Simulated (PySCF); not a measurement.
Gas-phase reaction: 2 SbCl5 + 3 Br2 → 2 SbBr3 + 5 Cl2

Energies from PySCF, thermal terms from the rigid-rotor harmonic-oscillator model, ideal gas at 1 bar. † marks an energy on the PBE0/def2-TZVP geometry and frequencies. All species are closed-shell singlets. B3LYP is the form with VWN-RPA correlation. Sb: scalar-relativistic def2 core potential, no spin-orbit coupling. Br: all electrons, no relativistic terms. The harmonic model lacks anharmonicity and excited electronic states, which grow with temperature; levels with a mode under 35 cm⁻¹ are left out. Soft modes under 120 cm⁻¹ make the harmonic entropy rough for SbCl5, SbBr3.

```
level              ΔE electronic, kJ  ΔH°(298 K), kJ  ΔS°(298 K), J/K  ΔG°(2000 K), kJ
-----------------  -----------------  --------------  ---------------  ---------------
B3LYP/def2-TZVP†                 251             244              318             -341
HF/def2-TZVP†                    291             283              318             -301
M06-2X/def2-TZVP†                357             349              318             -235
PBE/def2-TZVP†                   278             270              318             -314
PBE0/def2-SVP†                   366             359              318             -225
r2SCAN/def2-TZVP†                348             341              318             -244
```
ΔH° is lowest at B3LYP/def2-TZVP† and highest at PBE0/def2-SVP†. No reference value is set beside these.
